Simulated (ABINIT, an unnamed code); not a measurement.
## MgHCl (P3m1): zone-centre phonons

Aim: the zone-centre modes of MgHCl (P3m1).

Method: DFT LDA, scalar-relativistic, plane waves, HGH norm-conserving pseudopotentials, in ABINIT 10.8.3.

The structure was built from a prototype and need not be the compound's stable phase.

## 1. Set-up

It takes space group P3m1 (No. 156, trigonal). Conventional cell: a = 3.316 Å, b = 3.316 Å, c = 4.704 Å, α = 90.00°, β = 90.00°, γ = 120.00°. Nearest to Mg lie 3 H at 2.04 Å and 3 Cl at 2.46 Å. Nearest to Cl lie 3 Mg at 2.46 Å. H has 3 Mg at 2.04 Å nearest. Farther neighbours and most contacts between anions are not listed.

Coordinates:

```
Mg Cl H
1.0
     3.31592    0.00000    0.00000
    -1.65796    2.87167    0.00000
     0.00000    0.00000    4.70381
Mg Cl H
1 1 1
Cartesian
  0.0000 0.0000 -0.2753
  0.0000 1.9144 1.2646
  1.6580 0.9572 3.7144
```

## 2. Relaxation

The harmonic expansion needs vanishing forces, and a free crystal bears no stress, so cell and atoms are brought to rest. Stress is more sensitive to the basis than forces are: the last 3 Ha under the cutoff are smoothed with ecutsm, and the cutoff is raised above that of the later runs.

The starting cell comes from a relaxation made beforehand in the unnamed code (LDA, PseudoDojo NC).

Input file relax.abi:

```
# relaxation
ionmov 2
optcell 2
dilatmx 1.08
ntime 40
tolmxf 1.0d-05
tolvrs 1.0d-14
prtwf 0
prtden 0
chksymtnons 0

# basis, mesh and filling
ecut 43.0
ecutsm 3.0
ixc 7
ngkpt 6 6 4
nshiftk 1
shiftk 0.0 0.0 0.0
istwfk *1
occopt 1
nband 5
nstep 100
diemac 9.0
prtebands 0
prtgsr 0
useylm 1

# cell and atoms
acell 6.266172634 6.266172634 8.88890485
rprim 
    1.0 0.0 0.0
    -0.5 0.8660254038 0.0
    0.0 0.0 1.0
ntypat 3
znucl 12 17 1
natom 3
typat 1 2 3
xred 
    0.0 0.0 -0.0585208661
    1/3 2/3 0.2688538363
    2/3 1/3 0.7896670298
pp_dirpath "./pseudo"
pseudos "Mg.hgh, Cl.hgh, H.hgh"
```

On the command line:

```bash
> OMP_NUM_THREADS=1 mpirun -n 4 abinit relax.abi > relax.log
```

Numbers of over 12 decimals in the logs are rounded to 6 here.

relax.abo, the main output file:

```text
[banners, grids, parts of the stress and lines that vanish by symmetry left out]
- input  file    -> relax.abi
- output file    -> relax.abo
- root for input  files -> relaxi
[...]
Symmetries : space group P3 m 1 (#156); Bravais hP (primitive hexag.)
[...]
mpw =        5160          nfft =       96000          nkpt =          24
[...]
== DATASET  1 ==================================================================
[...]
cutoff_energies: {ecut:  43.0, pawecutdg:  -1.0, }
[...]
Exchange-correlation functional for the present dataset will be:
  LDA: Perdew-Wang 92 LSD fit to Ceperley-Alder data - ixc=7
[...]
ETOT  1  -16.489696926523    -1.649E+01 5.564E-02 4.846E+02
 ETOT  2  -16.556436520993    -6.674E-02 5.503E-06 3.855E+01
 ETOT  3  -16.561016383283    -4.580E-03 1.167E-04 5.115E+00
 ETOT  4  -16.561261588422    -2.452E-04 1.220E-05 1.673E-01
 ETOT  5  -16.561269058755    -7.470E-06 8.919E-07 1.283E-02
[...]
At SCF step   13       vres2   =  4.77E-15 < tolvrs=  1.00E-14 =>converged.
[...]
sigma(1 1)=  2.21642883E-05  sigma(3 2)=  0.00000000E+00
  sigma(2 2)=  2.21642884E-05  sigma(3 1)=  0.00000000E+00
  sigma(3 3)=  2.33883166E-05  sigma(2 1)=  0.00000000E+00
[...]
convergence: {deltae: -6.040E-14, res2:  4.771E-15, residm:  2.025E-18, diffor: null, }
etotal    :  -1.65612700E+01
[...]
ETOT  1  -16.561274926907    -1.656E+01 6.078E+01 2.789E-01
[...]
At SCF step   11       vres2   =  2.66E-16 < tolvrs=  1.00E-14 =>converged.
[...]
sigma(1 1)=  1.77613078E-05  sigma(3 2)=  0.00000000E+00
  sigma(2 2)=  1.77613078E-05  sigma(3 1)=  0.00000000E+00
  sigma(3 3)=  1.80363673E-05  sigma(2 1)=  0.00000000E+00
[...]
convergence: {deltae: -3.553E-15, res2:  2.660E-16, residm:  1.009E-20, diffor: null, }
etotal    :  -1.65612896E+01
[...]
ETOT  1  -16.561087961542    -1.656E+01 2.251E-02 4.472E+00
[...]
At SCF step   11       vres2   =  3.79E-15 < tolvrs=  1.00E-14 =>converged.
[...]
sigma(1 1)= -1.63002995E-07  sigma(3 2)=  0.00000000E+00
  sigma(2 2)= -1.63002966E-07  sigma(3 1)=  0.00000000E+00
  sigma(3 3)= -3.45313578E-06  sigma(2 1)=  0.00000000E+00
[...]
convergence: {deltae: -2.025E-13, res2:  3.786E-15, residm:  1.783E-19, diffor: null, }
etotal    :  -1.65613238E+01
[...]
ETOT  1  -16.561323854988    -1.656E+01 8.913E-10 1.819E-03
[...]
At SCF step    9       vres2   =  7.15E-15 < tolvrs=  1.00E-14 =>converged.
[...]
sigma(1 1)=  1.16018724E-07  sigma(3 2)=  0.00000000E+00
  sigma(2 2)=  1.16018753E-07  sigma(3 1)=  0.00000000E+00
  sigma(3 3)= -3.05079924E-06  sigma(2 1)=  0.00000000E+00
[...]
convergence: {deltae: -3.908E-14, res2:  7.151E-15, residm:  1.968E-18, diffor: null, }
etotal    :  -1.65613240E+01
[...]
ETOT  1  -16.561308652384    -1.656E+01 3.176E-09 2.543E-01
[...]
sigma(1 1)=  1.61152850E-06  sigma(3 2)=  0.00000000E+00
  sigma(2 2)=  1.61152853E-06  sigma(3 1)=  0.00000000E+00
[...]
convergence: {deltae: -1.176E-12, res2:  3.295E-15, residm:  9.336E-19, diffor: null, }
etotal    :  -1.65613253E+01
[...]
ETOT  1  -16.561301763467    -1.656E+01 1.483E-07 3.669E-01
[...]
convergence: {deltae:  8.704E-13, res2:  7.910E-15, residm:  1.222E-18, diffor: null, }
etotal    :  -1.65613264E+01
[...]
ETOT  1  -16.561301516267    -1.656E+01 3.232E-02 3.870E-01
[...]
convergence: {deltae:  7.496E-13, res2:  5.604E-15, residm:  7.790E-18, diffor: null, }
etotal    :  -1.65613271E+01
[...]
ETOT  1  -16.561324801664    -1.656E+01 3.966E-08 4.068E-02
[...]
convergence: {deltae: -2.238E-13, res2:  1.649E-15, residm:  3.598E-19, diffor: null, }
etotal    :  -1.65613273E+01
[...]
ETOT  1  -16.561326951430    -1.656E+01 8.261E-08 8.101E-03
[...]
convergence: {deltae: -3.553E-13, res2:  2.978E-16, residm:  1.490E-19, diffor: null, }
etotal    :  -1.65613274E+01
[...]
ETOT  1  -16.561326269862    -1.656E+01 1.757E-08 2.328E-02
[...]
convergence: {deltae: -8.420E-13, res2:  3.199E-15, residm:  2.958E-19, diffor: null, }
etotal    :  -1.65613276E+01
[...]
ETOT  1  -16.561322371289    -1.656E+01 4.584E-09 9.482E-02
[...]
convergence: {deltae:  1.268E-12, res2:  3.546E-15, residm:  5.481E-18, diffor: null, }
etotal    :  -1.65613279E+01
[...]
ETOT  1  -16.561317656370    -1.656E+01 3.800E-09 1.772E-01
[...]
convergence: {deltae:  3.766E-13, res2:  3.944E-15, residm:  4.065E-18, diffor: null, }
etotal    :  -1.65613282E+01
[...]
ETOT  1  -16.561323658692    -1.656E+01 2.207E-09 7.759E-02
[...]
convergence: {deltae: -3.020E-13, res2:  5.976E-16, residm:  3.718E-19, diffor: null, }
etotal    :  -1.65613284E+01
[...]
ETOT  1  -16.561328237457    -1.656E+01 1.156E-09 2.858E-03
[...]
convergence: {deltae:  3.126E-13, res2:  3.494E-15, residm:  2.932E-18, diffor: null, }
etotal    :  -1.65613284E+01
[...]
ETOT  1  -16.561328357280    -1.656E+01 1.822E-10 8.435E-04
[...]
convergence: {deltae: -1.066E-14, res2:  7.926E-15, residm:  1.930E-19, diffor: null, }
etotal    :  -1.65613284E+01
[...]
ETOT  1  -16.561328387868    -1.656E+01 3.806E-09 3.350E-04
[...]
At SCF step    9       vres2   =  1.67E-15 < tolvrs=  1.00E-14 =>converged.
[...]
sigma(2 2)=  1.74821656E-07  sigma(3 1)=  0.00000000E+00
  sigma(3 3)= -4.91125955E-08  sigma(2 1)=  0.00000000E+00
[...]
convergence: {deltae: -3.411E-13, res2:  1.667E-15, residm:  3.539E-20, diffor: null, }
etotal    :  -1.65613284E+01
[...]
ETOT  1  -16.561328384679    -1.656E+01 8.712E-08 4.460E-04
[...]
ETOT  7  -16.561328409434     2.487E-13 1.409E-16 1.188E-12
 ETOT  8  -16.561328409434    -1.776E-14 1.964E-18 7.440E-15
 At SCF step    8       vres2   =  7.44E-15 < tolvrs=  1.00E-14 =>converged.
[...]
sigma(1 1)=  9.86159738E-08  sigma(3 2)=  0.00000000E+00
  sigma(2 2)=  9.86160024E-08  sigma(3 1)=  0.00000000E+00
  sigma(3 3)=  1.05560389E-08  sigma(2 1)=  0.00000000E+00
[...]
convergence: {deltae: -1.776E-14, res2:  7.440E-15, residm:  1.964E-18, diffor: null, }
etotal    :  -1.65613284E+01
[...]
At Broyd/MD step  17, gradients are converged :
[...]
sigma(1 1)=  9.86159738E-08  sigma(3 2)=  0.00000000E+00
  sigma(2 2)=  9.86160024E-08  sigma(3 1)=  0.00000000E+00
  sigma(3 3)=  1.05560389E-08  sigma(2 1)=  0.00000000E+00
[...]
- sigma(1 1)=  2.90138212E-03  sigma(3 2)=  0.00000000E+00
- sigma(2 2)=  2.90138296E-03  sigma(3 1)=  0.00000000E+00
- sigma(3 3)=  3.10569388E-04  sigma(2 1)=  0.00000000E+00
[...]
fcart     -8.6244699525E-29  1.4938020146E-28 -2.2794668663E-06
           strten      9.8615973761E-08  9.8616002370E-08  1.0556038933E-08
================================================================================

[key lines of the parts left out:]
pressure_GPa:  -2.0378E-03
Total energy (etotal) [Ha]= -1.65613284094340E+01
```

It took 3.2 min on 4 MPI ranks of Intel Xeon Platinum 8175M at 2.50GHz (Skylake/Cascade Lake), shared host; 13 min of CPU time.

Step by step:

```
step  energy less that of the first step (eV)  largest force (eV/Å)  volume (Å³)
   1                                   0.0000                0.1098        44.79
   2                                  -0.0005                0.0888        44.70
   3                                  -0.0015                0.0095        44.35
   4                                  -0.0015                0.0103        44.35
   5                                  -0.0015                0.0136        44.43
   6                                  -0.0015                0.0155        44.48
   7                                  -0.0016                0.0113        44.51
   8                                  -0.0016                0.0098        44.50
   9                                  -0.0016                0.0088        44.50
  10                                  -0.0016                0.0069        44.50
  11                                  -0.0016                0.0067        44.52
  12                                  -0.0016                0.0054        44.56
  13                                  -0.0016                0.0032        44.59
  14                                  -0.0016                0.0011        44.61
  15                                  -0.0016                0.0006        44.61
  16                                  -0.0016                0.0004        44.60
  17                                  -0.0016                0.0003        44.60
```

```
conventional cell, symmetrised  before  after  change
                         a (Å)   3.316  3.304  -0.4 %
                         b (Å)   3.316  3.304  -0.4 %
                         c (Å)   4.704  4.717  +0.3 %
              volume (Å³/atom)   14.93  14.87  -0.4 %
```

The atoms that moved most (Å, as changes of fractional coordinates times the final cell):

```
atom     dx     dy      dz  length
 Cl2  0.000  0.000  -0.012   0.012
 Mg1  0.000  0.000   0.011   0.011
```

Final coordinates:

```cif
data_structure
_symmetry_space_group_name_H-M 'P 1'
_symmetry_Int_Tables_number 1
_cell_length_a 3.3043
_cell_length_b 3.3043
_cell_length_c 4.7171
_cell_angle_alpha 90.000
_cell_angle_beta 90.000
_cell_angle_gamma 120.000
_cell_volume 44.60
loop_
_atom_site_label
_atom_site_type_symbol
_atom_site_fract_x
_atom_site_fract_y
_atom_site_fract_z
_atom_site_occupancy
Mg1 Mg 0.00000 0.00000 0.94375 1
Cl2 Cl 0.33333 0.66667 0.26622 1
H3 H 0.66667 0.33333 0.79003 1
```

Numbers from this step:

```
volume per atom : 14.87 Å³
pressure        : -0.002038 GPa
```

The volume changes by -0.4 % from the cell with which this run began.

## 3. Ground state

The response is built on these wavefunctions, so the potential is converged far more tightly than an energy would need. The mesh is shifted off Γ, since shifted meshes converge sums over the zone faster.

Input file gs.abi:

```
# ground state
tolvrs 1.0d-16
prtden 1
prtwf 1

# basis, mesh and filling
ecut 35.0
ixc 7
ngkpt 6 6 4
nshiftk 1
shiftk 0.0 0.0 0.5
istwfk *1
occopt 1
nband 5
nstep 100
diemac 9.0
prtebands 0
prtgsr 0
useylm 1

# cell and atoms
acell 6.244198746 6.244198746 8.914062224
rprim 
    1.0 0.0 0.0
    -0.5 0.8660254038 0.0
    0.0 0.0 1.0
ntypat 3
znucl 12 17 1
natom 3
typat 1 2 3
xred 
    0.0 0.0 -0.0562487140
    1/3 2/3 0.2662236244
    2/3 1/3 0.7900250896
pp_dirpath "./pseudo"
pseudos "Mg.hgh, Cl.hgh, H.hgh"
```

On the command line:

```bash
> OMP_NUM_THREADS=1 mpirun -n 4 abinit gs.abi > gs.log
```

gs.abo, the main output file:

```text
[banners, grids, parts of the stress and lines that vanish by symmetry left out]
- input  file    -> gs.abi
- output file    -> gs.abo
- root for input  files -> gsi
[...]
Symmetries : space group P3 m 1 (#156); Bravais hP (primitive hexag.)
[...]
mpw =        2996          nfft =       62208          nkpt =          20
[...]
== DATASET  1 ==================================================================
[...]
cutoff_energies: {ecut:  35.0, pawecutdg:  -1.0, }
[...]
Exchange-correlation functional for the present dataset will be:
  LDA: Perdew-Wang 92 LSD fit to Ceperley-Alder data - ixc=7
[...]
ETOT  1  -16.506391577615    -1.651E+01 7.871E-02 3.193E+02
 ETOT  2  -16.556637358124    -5.025E-02 2.886E-06 1.573E+01
 ETOT  3  -16.559865351055    -3.228E-03 1.023E-04 3.464E+00
 ETOT  4  -16.560121466307    -2.561E-04 1.319E-05 7.884E-02
 ETOT  5  -16.560127369987    -5.904E-06 4.536E-07 8.228E-03
[...]
ETOT 13  -16.560128256349     5.009E-13 5.340E-20 5.875E-16
 ETOT 14  -16.560128256349    -6.253E-13 3.158E-21 1.367E-17
 At SCF step   14       vres2   =  1.37E-17 < tolvrs=  1.00E-16 =>converged.
[...]
sigma(1 1)=  1.95185514E-05  sigma(3 2)=  0.00000000E+00
  sigma(2 2)=  1.95185514E-05  sigma(3 1)=  0.00000000E+00
  sigma(3 3)=  1.94139461E-05  sigma(2 1)=  0.00000000E+00
[...]
convergence: {deltae: -6.253E-13, res2:  1.367E-17, residm:  3.158E-21, diffor: null, }
etotal    :  -1.65601283E+01
[...]
sigma(1 1)=  1.95185514E-05  sigma(3 2)=  0.00000000E+00
  sigma(2 2)=  1.95185514E-05  sigma(3 1)=  0.00000000E+00
  sigma(3 3)=  1.94139461E-05  sigma(2 1)=  0.00000000E+00
[...]
- sigma(1 1)=  5.74255607E-01  sigma(3 2)=  0.00000000E+00
- sigma(2 2)=  5.74255608E-01  sigma(3 1)=  0.00000000E+00
- sigma(3 3)=  5.71178013E-01  sigma(2 1)=  0.00000000E+00
[...]
fcart     -8.6244699526E-29 -4.9793400487E-29  2.5053105735E-05
           strten      1.9518551365E-05  1.9518551393E-05  1.9413946068E-05
================================================================================

[key lines of the parts left out:]
pressure_GPa:  -5.7323E-01
```

It took 9.4 s on 4 MPI ranks.

This step gave:

```yaml
pressure: -0.5732 GPa
```

The cell stands at -0.57 GPa: the relaxation ran with a smoothed and higher cutoff and on another k mesh.

## 4. The gap at rest

Empty bands on the ground state's density check that the gap assumed so far is there in this cell.

Input file gap.abi:

```
# empty bands on the ground state's density
iscf -2
getden_filepath "gso_DEN"
tolwfr 1.0d-12
nbdbuf 2
prtwf 0

# basis, mesh and filling
ecut 35.0
ixc 7
ngkpt 6 6 4
nshiftk 1
shiftk 0.0 0.0 0.0
istwfk *1
occopt 1
nband 9
nstep 100
diemac 9.0
prtebands 0
prtgsr 0
useylm 1

# cell and atoms
acell 6.244198746 6.244198746 8.914062224
rprim 
    1.0 0.0 0.0
    -0.5 0.8660254038 0.0
    0.0 0.0 1.0
ntypat 3
znucl 12 17 1
natom 3
typat 1 2 3
xred 
    0.0 0.0 -0.0562487140
    1/3 2/3 0.2662236244
    2/3 1/3 0.7900250896
pp_dirpath "./pseudo"
pseudos "Mg.hgh, Cl.hgh, H.hgh"
```

On the command line:

```bash
> OMP_NUM_THREADS=1 mpirun -n 4 abinit gap.abi > gap.log
```

gap.abo, the main output file:

```text
[banners, grids, parts of the stress and lines that vanish by symmetry left out]
- input  file    -> gap.abi
- output file    -> gap.abo
- root for input  files -> gapi
[...]
Symmetries : space group P3 m 1 (#156); Bravais hP (primitive hexag.)
[...]
mpw =        2997          nfft =       62208          nkpt =          24
[...]
== DATASET  1 ==================================================================
[...]
cutoff_energies: {ecut:  35.0, pawecutdg:  -1.0, }
[...]
Exchange-correlation functional for the present dataset will be:
  LDA: Perdew-Wang 92 LSD fit to Ceperley-Alder data - ixc=7
[...]
-outvars: echo values of variables after computation
            acell      6.2441987460E+00  6.2441987460E+00  8.9140622240E+00 Bohr
================================================================================
```

Elapsed: 7.5 s, on 4 MPI ranks.

Read from the output:

```
gap on the k-mesh : 3.692 eV
```

In this cell the gap on the mesh is 3.7 eV, indirect (smallest direct 4.4 eV), so fixed occupations hold.

(Continued in part 2 of 3.)

[Host names and launcher messages were left out of these logs when they were recorded.]

[Logs are printed without paths, hosts, clocks, repeated set-up lines and the standing remarks that a program may print on its own settings, such as how far it seeks lower states.]

[Hosts, paths, dates, database ids (printed as entryN), source tags and the programs' standing remarks are cut or masked in the printed files.]
